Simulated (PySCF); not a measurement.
Gas-phase reaction: (CH3)2Si + SiH2 → 2 H2CSiH2

Energies from PySCF, thermal terms from the rigid-rotor harmonic-oscillator model, ideal gas at 1 bar. † marks an energy on the PBE0/def2-TZVP geometry and frequencies; other levels use their own. 6-31G* has spherical d functions here. All species are closed-shell singlets. B3LYP is the form with VWN-RPA correlation. No R ln 2 is added for the mirror-image form of (CH3)2Si. (CH3)2Si, H2CSiH2: computed as isolated molecules; such fragments, hydroxides, amides, oligomers or adducts are transient or little studied in the gas. The harmonic model lacks anharmonicity and excited electronic states, which grow with temperature; levels with a mode under 35 cm⁻¹ are left out. Internal rotation in (CH3)2Si is treated as a harmonic vibration of one conformer, which makes the entropy rough.

```json
[
 {"level": "B3LYP/6-31G*", "ΔE electronic, kJ": "0", "ΔH°(298 K), kJ": "-10", "ΔS°(298 K), J/K": "-16", "ΔG°(1200 K), kJ": "7"},
 {"level": "BLYP/def2-TZVP†", "ΔE electronic, kJ": "-32", "ΔH°(298 K), kJ": "-41", "ΔS°(298 K), J/K": "-14", "ΔG°(1200 K), kJ": "-25"},
 {"level": "M06-2X/def2-TZVP†", "ΔE electronic, kJ": "1", "ΔH°(298 K), kJ": "-9", "ΔS°(298 K), J/K": "-14", "ΔG°(1200 K), kJ": "7"},
 {"level": "PBE/def2-TZVP†", "ΔE electronic, kJ": "-29", "ΔH°(298 K), kJ": "-38", "ΔS°(298 K), J/K": "-14", "ΔG°(1200 K), kJ": "-22"},
 {"level": "PBE0/def2-QZVP†", "ΔE electronic, kJ": "-16", "ΔH°(298 K), kJ": "-25", "ΔS°(298 K), J/K": "-14", "ΔG°(1200 K), kJ": "-9"},
 {"level": "PBE0/def2-SVP†", "ΔE electronic, kJ": "-7", "ΔH°(298 K), kJ": "-16", "ΔS°(298 K), J/K": "-14", "ΔG°(1200 K), kJ": "0"}
]
```
ΔH° is lowest at BLYP/def2-TZVP† and highest at M06-2X/def2-TZVP†. No reference value is set beside these.
